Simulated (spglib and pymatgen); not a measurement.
Space group I4/m (No. 87); a = b = 7.082 Å, c = 4.698 Å, α = β = γ = 90.00°

```tsv
atom	site	symmetry	x	y	z
Na	8h	m..	0.4097	0.1962	0.0000
Ir	2a	4/m..	0.0000	0.0000	0.0000
O	8h	m..	0.0858	0.2577	0.0000
```

Q: Which lines does a powder of this crystal give with Ag Kα radiation (λ = 0.560885 Å)?

A: Simulated powder pattern, Ag Kα, λ = 0.560885 Å (kinematic, ideal powder, no thermal factors, no anomalous dispersion; the 30 strongest lines at most, above 1 %, up to 2θ = 30°):

```json
[
 {"2θ (°)": "6.42", "I/Imax (%)": "58", "hkl": "(110)"},
 {"2θ (°)": "8.22", "I/Imax (%)": "100", "hkl": "(101)"},
 {"2θ (°)": "9.09", "I/Imax (%)": "25", "hkl": "(200)"},
 {"2θ (°)": "12.26", "I/Imax (%)": "83", "hkl": "(211)+(121)"},
 {"2θ (°)": "12.86", "I/Imax (%)": "7.3", "hkl": "(220)"},
 {"2θ (°)": "13.71", "I/Imax (%)": "24", "hkl": "(002)"},
 {"2θ (°)": "14.39", "I/Imax (%)": "44", "hkl": "(130)+(310)"},
 {"2θ (°)": "15.16", "I/Imax (%)": "15", "hkl": "(112)"},
 {"2θ (°)": "15.28", "I/Imax (%)": "15", "hkl": "(301)"},
 {"2θ (°)": "16.48", "I/Imax (%)": "12", "hkl": "(202)"},
 {"2θ (°)": "17.81", "I/Imax (%)": "24", "hkl": "(231)+(321)"},
 {"2θ (°)": "18.23", "I/Imax (%)": "6.1", "hkl": "(400)"},
 {"2θ (°)": "18.84", "I/Imax (%)": "6.0", "hkl": "(222)"},
 {"2θ (°)": "19.34", "I/Imax (%)": "5.0", "hkl": "(330)"},
 {"2θ (°)": "19.93", "I/Imax (%)": "35", "hkl": "(132)+(312)"},
 {"2θ (°)": "20.02", "I/Imax (%)": "22", "hkl": "(141)+(411)"},
 {"2θ (°)": "20.40", "I/Imax (%)": "17", "hkl": "(420)+(240)"},
 {"2θ (°)": "21.14", "I/Imax (%)": "8.6", "hkl": "(103)"},
 {"2θ (°)": "22.88", "I/Imax (%)": "6.4", "hkl": "(402)"},
 {"2θ (°)": "23.05", "I/Imax (%)": "16", "hkl": "(213)+(123)"},
 {"2θ (°)": "23.30", "I/Imax (%)": "4.9", "hkl": "(150)+(510)"},
 {"2θ (°)": "23.79", "I/Imax (%)": "5.6", "hkl": "(332)"},
 {"2θ (°)": "23.87", "I/Imax (%)": "26", "hkl": "(501)+(341)"},
 {"2θ (°)": "24.67", "I/Imax (%)": "19", "hkl": "(422)+(242)"},
 {"2θ (°)": "25.59", "I/Imax (%)": "11", "hkl": "(521)+(251)"},
 {"2θ (°)": "26.48", "I/Imax (%)": "7.7", "hkl": "(233)+(323)"},
 {"2θ (°)": "27.13", "I/Imax (%)": "6.4", "hkl": "(152)+(512)"},
 {"2θ (°)": "28.05", "I/Imax (%)": "7.8", "hkl": "(143)+(413)"},
 {"2θ (°)": "28.74", "I/Imax (%)": "4.2", "hkl": "(611)+(161)"},
 {"2θ (°)": "29.01", "I/Imax (%)": "5.4", "hkl": "(260)+(620)"}
]
```

The structure is the DFT-relaxed one (GGA, GGA+U or r2SCAN) of Materials Project entry mp-28698. Worked out with spglib and pymatgen to 0.01 Å.
